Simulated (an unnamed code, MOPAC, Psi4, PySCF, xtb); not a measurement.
Two geometries of H₃BCl₂O₂Si, SMILES OB(O)[SiH](Cl)Cl, relaxed at B3LYP-D3(BJ)/def2-SVP with one dihedral held; other torsions can differ between them too.

Structure A

```
9

Si     1.2016    -0.1936     0.3846
Cl     1.8774     1.5473     1.3015
Cl     2.1570    -0.3936    -1.4673
B     -0.7625    -0.0780    -0.0945
O     -1.2780     1.1078    -0.5363
O     -1.4404    -1.2549    -0.1026
H      1.6435    -1.3352     1.2242
H     -1.6726     1.1221    -1.4167
H     -2.3578    -1.1820    -0.4079
```

Structure B

```
9

Si     1.2110    -0.1834     0.2368
Cl     1.8498     1.7726     0.6404
Cl     2.4474    -1.0145    -1.2121
B     -0.7376    -0.0532    -0.3118
O     -1.5487     0.8835     0.2701
O     -1.2719    -1.0799    -1.0084
H      1.4132    -0.9659     1.4849
H     -1.2758     1.8021     0.1501
H     -2.2331    -0.9878    -1.1089
```

Question: Which is lower in energy at the level CCSD(T) on RHF/cc-pVDZ, frozen core // B3LYP-D3(BJ)/def2-SVP run with the unnamed code, and by how much?

Answer: B is lower, by 3.50 kcal/mol (dihedral Si1–B4–O5–H8: 120° in A, 60° in B).

E(B) − E(A) in kcal/mol at the other levels, on the same two geometries: B3LYP/def2-TZVP // B3LYP-D3(BJ)/def2-SVP (Psi4) -2.77; B3LYP-D3(BJ)/def2-TZVP // B3LYP-D3(BJ)/def2-SVP (Psi4) -2.88; PBE/def2-TZVP // B3LYP-D3(BJ)/def2-SVP (Psi4) -3.09; PBE-D3(BJ)/def2-TZVP // B3LYP-D3(BJ)/def2-SVP (Psi4) -3.14; M06-2X/def2-TZVP // B3LYP-D3(BJ)/def2-SVP (Psi4) -2.84; RHF/cc-pVDZ // B3LYP-D3(BJ)/def2-SVP (unnamed code) -2.73; MP2 on RHF/cc-pVDZ, frozen core // B3LYP-D3(BJ)/def2-SVP (unnamed code) -3.51; CCSD on RHF/cc-pVDZ, frozen core // B3LYP-D3(BJ)/def2-SVP (unnamed code) -3.41; PM7, restricted, heats of formation // B3LYP-D3(BJ)/def2-SVP (MOPAC) 0.53; AM1, restricted, heats of formation // B3LYP-D3(BJ)/def2-SVP (MOPAC) -1.25; GFN1-xTB // B3LYP-D3(BJ)/def2-SVP (xtb) 0.81; restricted B3LYP/6-31G*, spherical d, density fitting // B3LYP-D3(BJ)/def2-SVP (PySCF) -3.47; restricted M06-2X/6-31G*, spherical d, density fitting // B3LYP-D3(BJ)/def2-SVP (PySCF) -3.55; restricted B3LYP/6-311+G**, spherical d, density fitting // B3LYP-D3(BJ)/def2-SVP (PySCF) -3.01; restricted B3LYP/LANL2DZ, with its core potentials past Ne // B3LYP-D3(BJ)/def2-SVP (PySCF) -3.92.
